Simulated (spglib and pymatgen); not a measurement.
## SiO2 in P6₄22

```cif
data_O6Si3
_chemical_formula_sum 'Si3 O6'
_space_group_name_H-M_alt 'P6422'
_space_group_IT_number 181
_space_group_name_Hall 'P 64 2 (0 0 2)'
_cell_length_a 5.06052
_cell_length_b 5.06052
_cell_length_c 5.54135
_cell_angle_alpha 90.000
_cell_angle_beta 90.000
_cell_angle_gamma 120.000
loop_
_atom_site_label
_atom_site_type_symbol
_atom_site_symmetry_multiplicity
_atom_site_Wyckoff_symbol
_atom_site_fract_x
_atom_site_fract_y
_atom_site_fract_z
_atom_site_occupancy
Si1 Si 3 c 0.50000 0.00000 0.00000 1
O1 O 6 j 0.20861 0.41721 0.50000 1
```

**Question.** How many optical modes are there at Γ, of which symmetry, and which show in IR and Raman spectra?

**Answer.** Point group 622, 9 atoms in the primitive cell, 27 modes. Γ = A1 + 3A2 + 3B1 + 2B2 + 5E1 + 4E2. Acoustic: A2 + E1. IR active: 2A2 + 4E1. Raman active: A1 + 4E1 + 4E2. Silent: 3B1 + 2B2. (Labels as in phonopy's character tables, standard setting.)

Structure: Materials Project mp-10851, relaxed with DFT. Worked out with spglib and pymatgen to 0.01 Å.
